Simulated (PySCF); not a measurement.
Gas-phase reaction: Al2O + O ⇌ Al2O2

Energies from PySCF (xtb for GFN2), thermal terms from the rigid-rotor harmonic-oscillator model, ideal gas at 1 bar. 'Table' is the NASA 1993 thermochemical table (part measured, part estimated). After a fit of one offset per element over all species, the range-separated, M06-2X, PBE0/def2-QZVP and CCSD(T)/def2-TZVPP enthalpies, where run, lie to one side of the table for Al2O (-34 kJ/mol), Al2O2 (+36 kJ/mol): a fault of the table's entry, another state or a shared error of the levels is possible; this was not checked at source. S°(298 K) at PBE0/def2-TZVP differs from the NASA 1993 table for Al2O (+6 J/mol/K), Al2O2 (-11 J/mol/K); whether the harmonic model or the table's entry is off was not settled. † marks an energy on the PBE0/def2-TZVP geometry and frequencies; other levels use their own. MP2 freezes the core. Open shells (unrestricted): O (multiplicity 3, electronic degeneracy 9); the rest are closed-shell singlets. GFN2 has no spin-polarisation term. Spin-orbit splitting is ignored; it lowers the true energy and changes the entropy of O. MP2 isn't extrapolated to the basis-set limit; its ΔH°(298 K) is -453.4 kJ in def2-SVP and -517.4 kJ in def2-TZVPP. The harmonic model lacks anharmonicity and excited electronic states, which grow with temperature; levels with a mode under 35 cm⁻¹ are left out. Strong static correlation: Al2O2. Soft modes under 120 cm⁻¹ make the harmonic entropy rough for Al2O. The table's entry may be an old estimate for Al2O, Al2O2 (not checked at source).

ΔH° and ΔS° at 298 K: table -499 kJ, -132 J/K; GFN2-xTB -925 kJ, -140 J/K; MP2/def2-SVP† -453 kJ, -150 J/K; MP2/def2-TZVPP† -517 kJ, -150 J/K; PBE/def2-TZVP† -513 kJ, -150 J/K.

Question: With the heat capacities included, give log10 K at 600, 800, 1600, 1800, 2500 K for each.

Answer: 
| T (K) | table | GFN2-xTB | MP2/def2-SVP† | MP2/def2-TZVPP† | PBE/def2-TZVP† |
|---|---|---|---|---|---|
| 600 | 36.4 | 73.2 | 31.5 | 37.1 | 36.7 |
| 800 | 25.6 | 53.0 | 21.6 | 25.8 | 25.5 |
| 1600 | 9.3 | 22.7 | 6.7 | 8.8 | 8.6 |
| 1800 | 7.4 | 19.3 | 5.0 | 6.9 | 6.8 |
| 2500 | 3.4 | 11.8 | 1.3 | 2.7 | 2.6 |
Ten kJ in ΔG° is worth 0.87 decades in K at 600 K and 0.21 at 2500 K. Holding ΔH° and ΔS° at their 298 K values would give 3.5 (table), 12.0 (GFN2-xTB), 1.6 (MP2/def2-SVP†) at 2500 K.
